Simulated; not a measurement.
Related cells compared by their volume per atom.

Cell A: LaReN3 (cubic perovskite, Pm-3m), 5 atoms in the cell; this is a cell whose start was taken from, or built on, an entry of a structure database, and that this text hasn't matched to a measured one; spin state with PBE: run without spin, k-point mesh 8×8×8 on the run's own vectors.
```yaml
crystal:
  lattice:
    - [3.95866, 0.00000, 0.00000]
    - [0.00000, 3.95866, 0.00000]
    - [0.00000, 0.00000, 3.95866]
  atoms:
    - { symbol: La, position: [0.00000, 0.00000, 0.00000] }
    - { symbol: Re, position: [0.50000, 0.50000, 0.50000] }
    - { symbol: N, position: [0.00000, 0.50000, 0.50000] }
    - { symbol: N, position: [0.50000, 0.00000, 0.50000] }
    - { symbol: N, position: [0.50000, 0.50000, 0.00000] }
```

Cell B: LaReN3 (R-3c), 10 atoms in the cell; this is a cell whose start was taken from, or built on, an entry of a structure database, and that this text hasn't matched to a measured one; metallic (partly filled levels) with PBE; spin state with PBE: run without spin, k-point mesh 8×8×8 on the run's own vectors.
```
LaReN3
1.0
    2.80205     1.61776     4.55318
   -2.80205     1.61776     4.55318
    0.00000    -3.23553     4.55318
La Re N
2 2 6
Direct
  0.25000   0.25000   0.25000
  0.75000   0.75000   0.75000
  0.00000   0.00000   0.00000
  0.50000   0.50000   0.50000
  0.21574   0.75000   0.28426
  0.78426   0.25000   0.71574
  0.75000   0.28426   0.21574
  0.25000   0.71574   0.78426
  0.28426   0.21574   0.75000
  0.71574   0.78426   0.25000
```

Plane-wave PAW calculations with the program, its default PAW set. Each column's cells are at rest at that level. Cells are local rest points, mostly with their start's symmetry. No Hubbard U is applied. The meshes named are those of the closing points.

Values (Å³):

```json
[
 {"cell": "A", "r2SCAN (own geometry)": "12.26"},
 {"cell": "B", "r2SCAN (own geometry)": "12.24"}
]
```

With r2SCAN (own geometry) the value differs by no more than 0.02 Å³ between the cells.
